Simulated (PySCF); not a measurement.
cyanogen (C₂N₂), singlet, at a GFN2-xTB geometry, with bond 1-2 at 1.3 times its length; R2SCAN/pcseg-1 in PySCF.

Input for PySCF:
```python
from pyscf import gto, scf, dft

mol = gto.M(
    atom='''
N     0.00000000    0.00000000   -2.17891208
C    -0.00000000   -0.00000000   -0.68909940
C     0.00000000    0.00000000    0.68909940
N     0.00000000    0.00000000    1.83510915
''',
    basis='pcseg-1',
    verbose=4,
)

mf = dft.RKS(mol)
mf.xc = 'r2scan'
mf.diis = False
mf.damp = 0.3
mf.diis_start_cycle = 200
mf.max_cycle = 150
mf.kernel()
```

Predict the main parts of the log of this PySCF run.


```
PySCF version 2.14.0

[INPUT] verbose = 4
[INPUT] num. atoms = 4
[INPUT] num. electrons = 26
[INPUT] charge = 0
[INPUT] spin (= nelec alpha-beta = 2S) = 0
[INPUT] symmetry False subgroup None
[INPUT] Mole.unit = angstrom
[INPUT] Symbol           X                Y                Z      unit          X                Y                Z       unit  Magmom
[...]
nuclear repulsion = 71.1488275949191
number of shells = 12
number of NR pGTOs = 100
number of NR cGTOs = 56
basis = pcseg-1
ecp = {}

******** <class 'pyscf.dft.rks.RKS'> ********
method = RKS
initial guess = minao
damping factor = 0.3
level_shift factor = 0
DIIS disabled
SCF conv_tol = 1e-09
SCF conv_tol_grad = None
SCF max_cycles = 150
direct_scf = True
direct_scf_tol = 1e-13
XC library pyscf.dft.libxc version 7.1.2
    S. Lehtola, C. Steigemann, M. J. T. Oliveira, and M. A. L. Marques,  SoftwareX 7, 1–5 (2018)
XC functionals = r2scan
    J. W. Furness, A. D. Kaplan, J. Ning, J. P. Perdew, and J. Sun,  J. Phys. Chem. Lett. 11, 8208–8215 (2020)
    J. W. Furness, A. D. Kaplan, J. Ning, J. P. Perdew, and J. Sun,  J. Phys. Chem. Lett. 11, 9248–9248 (2020)
    J. W. Furness, A. D. Kaplan, J. Ning, J. P. Perdew, and J. Sun,  J. Phys. Chem. Lett. 11, 8208–8215 (2020)
    J. W. Furness, A. D. Kaplan, J. Ning, J. P. Perdew, and J. Sun,  J. Phys. Chem. Lett. 11, 9248–9248 (2020)
radial grids:
    Treutler-Ahlrichs [JCP 102, 346 (1995); DOI:10.1063/1.469408] (M4) radial grids

becke partition: Becke, JCP 88, 2547 (1988); DOI:10.1063/1.454033
pruning grids: <function nwchem_prune>
grids dens level: 3
symmetrized grids: False
atomic radii adjust function: <function treutler_atomic_radii_adjust>
small_rho_cutoff = 0
Set gradient conv threshold to 3.16228e-05
Initial guess from minao.
tot grids = 56040
init E= -185.630728277539
[...]
cycle= 1 E= -185.347713103331  delta_E= 0.283  |g|= 0.393  |ddm|=  2.6
[...]
cycle= 2 E= -185.211209284946  delta_E= 0.137  |g|= 0.812  |ddm|= 1.02
[...]
cycle= 3 E= -184.660771297272  delta_E= 0.55  |g|= 1.64  |ddm|= 1.85

WARN: HOMO -0.160297152800051 == LUMO -0.160297152800048

cycle= 4 E= -179.482481197603  delta_E= 5.18  |g|= 3.48  |ddm|= 3.68
[...]
cycle= 5 E= -164.142779365471  delta_E= 15.3  |g|= 7.06  |ddm|= 34.9
[...]
cycle= 6 E= -153.028273607403  delta_E= 11.1  |g|=  6.5  |ddm|= 47.5
[...]
cycle= 7 E= -152.380514399639  delta_E= 0.648  |g|= 7.14  |ddm|= 41.7
[...]
cycle= 8 E= -154.236903237182  delta_E= -1.86  |g|= 6.26  |ddm|= 48.4
[...]
[...]
[...]
cycle= 120 E= -154.329886747271  delta_E= -0.868  |g|= 6.26  |ddm|=   51
[...]
cycle= 121 E= -153.461592190797  delta_E= 0.868  |g|= 7.01  |ddm|=   51
[...]
cycle= 122 E= -154.32988674727  delta_E= -0.868  |g|= 6.26  |ddm|=   51
[...]
cycle= 123 E= -153.461592190797  delta_E= 0.868  |g|= 7.01  |ddm|=   51
[...]
cycle= 124 E= -154.32988674727  delta_E= -0.868  |g|= 6.26  |ddm|=   51
[...]
cycle= 125 E= -153.461592190796  delta_E= 0.868  |g|= 7.01  |ddm|=   51
[...]
cycle= 126 E= -154.32988674727  delta_E= -0.868  |g|= 6.26  |ddm|=   51
[...]
cycle= 127 E= -153.461592190796  delta_E= 0.868  |g|= 7.01  |ddm|=   51
[...]
cycle= 128 E= -154.32988674727  delta_E= -0.868  |g|= 6.26  |ddm|=   51
[...]
cycle= 129 E= -153.461592190796  delta_E= 0.868  |g|= 7.01  |ddm|=   51
[...]
cycle= 130 E= -154.329886747271  delta_E= -0.868  |g|= 6.26  |ddm|=   51
[...]
cycle= 131 E= -153.461592190796  delta_E= 0.868  |g|= 7.01  |ddm|=   51
[...]
cycle= 132 E= -154.329886747269  delta_E= -0.868  |g|= 6.26  |ddm|=   51
[...]
cycle= 133 E= -153.461592190797  delta_E= 0.868  |g|= 7.01  |ddm|=   51
[...]
cycle= 134 E= -154.329886747272  delta_E= -0.868  |g|= 6.26  |ddm|=   51
[...]
cycle= 135 E= -153.461592190797  delta_E= 0.868  |g|= 7.01  |ddm|=   51
[...]
cycle= 136 E= -154.329886747268  delta_E= -0.868  |g|= 6.26  |ddm|=   51
[...]
cycle= 137 E= -153.461592190796  delta_E= 0.868  |g|= 7.01  |ddm|=   51
[...]
cycle= 138 E= -154.329886747271  delta_E= -0.868  |g|= 6.26  |ddm|=   51
[...]
cycle= 139 E= -153.461592190797  delta_E= 0.868  |g|= 7.01  |ddm|=   51
[...]
cycle= 140 E= -154.32988674727  delta_E= -0.868  |g|= 6.26  |ddm|=   51
[...]
cycle= 141 E= -153.461592190797  delta_E= 0.868  |g|= 7.01  |ddm|=   51
[...]
cycle= 142 E= -154.329886747271  delta_E= -0.868  |g|= 6.26  |ddm|=   51
[...]
cycle= 143 E= -153.461592190796  delta_E= 0.868  |g|= 7.01  |ddm|=   51
[...]
cycle= 144 E= -154.329886747271  delta_E= -0.868  |g|= 6.26  |ddm|=   51
[...]
cycle= 145 E= -153.461592190797  delta_E= 0.868  |g|= 7.01  |ddm|=   51
[...]
cycle= 146 E= -154.329886747271  delta_E= -0.868  |g|= 6.26  |ddm|=   51
[...]
cycle= 147 E= -153.461592190796  delta_E= 0.868  |g|= 7.01  |ddm|=   51
[...]
cycle= 148 E= -154.329886747271  delta_E= -0.868  |g|= 6.26  |ddm|=   51
[...]
cycle= 149 E= -153.461592190797  delta_E= 0.868  |g|= 7.01  |ddm|=   51
[...]
cycle= 150 E= -154.32988674727  delta_E= -0.868  |g|= 6.26  |ddm|=   51
SCF not converged.
SCF energy = -154.32988674727
```

The run did not converge; its last values are not results.
